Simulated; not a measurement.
System: SiO (puckered monolayer (GeS type)).

The cell holds 4 atoms: 2 Si and 2 O. Cell: a = 4.509 Å, b = 2.686 Å, c = 27.400 Å, α = 90.0°, β = 90.0°, γ = 90.0°. Vacuum lies along c.

```xyz
4
Lattice="4.5090 0.0000 0.0000 0.0000 2.6859 0.0000 0.0000 0.0000 27.4000" Properties=species:S:1:pos:R:3
Si    0.8613    0.0000   14.7442
O     1.8441    1.3430   13.9769
Si    3.1157    1.3430   12.6558
O    -0.4104    0.0000   13.4231
```

The structure was relaxed with PBE. The runs that relaxed it are not among those shown.

Gaps computed with an electronic-structure code without a self-energy: PBE 1.41 eV and HSE06 2.04 eV.

**Question.** What gap should G0W0 on PBE give (4×6×1 mesh, 643 empty bands, screening to 90 eV, PAW set soft_1 files)?

About 2.50 eV: on its mesh the run moves the gap from 1.46 eV by +1.09 eV, and the mesh misses the edges by 0.05 eV. Among the scalar-relativistic levels given, HSE06 is nearest (−0.46 eV). Bands and cutoff are finite, so the gap is not at the basis limit. The miss can reach some tenths of an eV and take either sign; the mesh is an error of its own. The mesh in the plane is coarse for a sheet; gap and any exciton binding can still move on denser ones.

Wall times in the study that this comes from, which may hold more runs than are used here (SiO, 4 atoms, cutoff 420 eV), all on 4 threads of Arm Neoverse V1, shared host:

| run | level | k-mesh | empty bands | screening cutoff | frequencies | wall time |
| --- | --- | --- | --- | --- | --- | --- |
| SCF and bands | PBE | 4×8×1 | – | – | – | 5.7 s |
| G0W0 | PBE | 4×6×1 | 643 | 90 eV | contour deformation | 11 min |
| SCF and bands | HSE06 | 4×6×1 | – | – | – | 1.7 min |

[Paths, hosts, dates, memory and timing lines, banners, echoed tables and standing remarks are left out of the program output.]

[Logs are printed without paths, hosts, clocks, repeated set-up lines and the standing remarks that a program may print on its own settings, such as how far it seeks lower states.]

[Runs of the session that timed out or met a known fault of the program may be left out.]

[Cells called generated may have been cut or substituted from an entry of the Crystallography Open Database or the Materials Project.]

[Hosts, paths, dates, database ids (printed as entryN), source tags and the programs' standing remarks are cut or masked in the printed files.]
